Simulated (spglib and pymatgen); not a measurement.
**K2CoP2H6O8 in C2/m**

```cif
data_H12Co2K4O16P4
_chemical_formula_sum 'K4 Co2 H12 P4 O16'
_space_group_name_H-M_alt 'C2/m'
_space_group_IT_number 12
_space_group_name_Hall '-C 2y'
_cell_length_a 12.83052
_cell_length_b 5.36635
_cell_length_c 7.46773
_cell_angle_alpha 90.000
_cell_angle_beta 114.916
_cell_angle_gamma 90.000
loop_
_atom_site_label
_atom_site_type_symbol
_atom_site_symmetry_multiplicity
_atom_site_Wyckoff_symbol
_atom_site_fract_x
_atom_site_fract_y
_atom_site_fract_z
_atom_site_occupancy
K1 K 4 i 0.16530 0.00000 0.28520 1
Co1 Co 2 d 0.00000 0.50000 0.50000 1
H1 H 4 i 0.23760 0.50000 0.11960 1
H2 H 8 j 0.47190 0.14960 0.15580 1
P1 P 4 i 0.14540 0.00000 0.73910 1
O1 O 4 i 0.07340 0.00000 0.86020 1
O2 O 4 i 0.01740 0.50000 0.22000 1
O3 O 8 j 0.13290 0.23730 0.61550 1
```

Decompose the zone-centre vibrations into irreducible representations and say which are IR or Raman active.

Point group 2/m, 19 atoms in the primitive cell, 57 modes. Γ = 16Ag + 11Bg + 12Au + 18Bu. Acoustic: Au + 2Bu. IR active: 11Au + 16Bu. Raman active: 16Ag + 11Bg. Silent: none. (Labels as in phonopy's character tables, standard setting.)

The structure is the DFT-relaxed one (GGA, GGA+U or r2SCAN) of Materials Project entry mp-1188582. By spglib and pymatgen, symprec 0.01 Å.
